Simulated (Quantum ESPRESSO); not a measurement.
Quadrupole interaction in K2LiYBr6

```xyz
10
Lattice="0.0000 5.5136 5.5136 5.5136 0.0000 5.5136 5.5136 5.5136 0.0000" Properties=species:S:1:pos:R:3 pbc="T T T"
K      8.2704     8.2704     8.2704
K      2.7568     2.7568     2.7568
Li     5.5136     5.5136     5.5136
Y      0.0000     0.0000     0.0000
Br     2.7872     5.5136     5.5136
Br     8.2399     5.5136     5.5136
Br     5.5136     2.7872     5.5136
Br     5.5136     8.2399     5.5136
Br     5.5136     5.5136     2.7872
Br     5.5136     5.5136     8.2399
```
The cell comes from the Materials Project (a computed structure). It is K2LiYBr6 in Fm-3m; whether this form has been observed was not checked. Stability against distortions was not tested. The run has no spin polarisation.

Computed: field gradients by a PBE PAW density (pw.x of a modified build of Quantum ESPRESSO, JTH datasets) with the all-electron reconstruction of Petrilli and co-workers, 20 Ha, k-mesh 4×4×4 through Γ.

```csv
site,site symmetry,Vzz (10²¹ V/m²),η_Q,∣C_Q∣ (MHz)
"K (atoms 1, 2)",-43m,0,–,0 (³⁹K)
Li (atom 3),m-3m,0,–,0 (⁷Li)
Y (atom 4),m-3m,0,–,–
"Br (atoms 5, 6, 7, 8, 9, 10)",4mm,10.21,0.00,77.3 (⁷⁹Br)
```

Quadrupole moments taken as inputs (sizes, barn, from the tables of PySCF and pymatgen): ³⁹K 0.0585, ⁷Li 0.0401, ⁷⁹Br 0.313.

Principal values are ordered |Vxx| ≤ |Vyy| ≤ |Vzz|, η = (Vxx − Vyy)/Vzz, and C_Q = eQVzz/h is given by its size. Cores are frozen. Against all-electron runs on small test molecules, this scheme's |Vzz| missed by −5 % on Br.
